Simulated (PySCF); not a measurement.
Gas-phase reaction: 2 AgCl → 2 Ag + Cl₂

Energies from PySCF, thermal terms from the rigid-rotor harmonic-oscillator model, ideal gas at 1 bar. † marks an energy on the PBE0/def2-TZVP geometry and frequencies. MP2 and CCSD(T) freeze the core. Open shells (unrestricted): Ag (multiplicity 2); the rest are closed-shell singlets. Ag: scalar-relativistic def2 core potential, no spin-orbit coupling. MP2 isn't extrapolated to the basis-set limit. CCSD(T) isn't extrapolated to the basis-set limit.

| level | ΔH°(298 K), kJ |
|---|---|
| BLYP/def2-TZVP† | 321 |
| CCSD(T)/def2-SVP† | 378 |
| CCSD(T)/def2-TZVPP† | … |
| HF/def2-TZVP† | … |
| MP2/def2-TZVPP† | 372 |
| PBE0/def2-QZVP† | 356 |
| ωB97M-V/def2-TZVP† | … |
| ωB97X-V/def2-TZVP† | … |

**Question.** Fill in the missing entries.

**Answer.** 
- CCSD(T)/def2-TZVPP†, ΔH°(298 K), kJ: 364
- HF/def2-TZVP†, ΔH°(298 K), kJ: 331
- ωB97M-V/def2-TZVP†, ΔH°(298 K), kJ: 391
- ωB97X-V/def2-TZVP†, ΔH°(298 K), kJ: 386
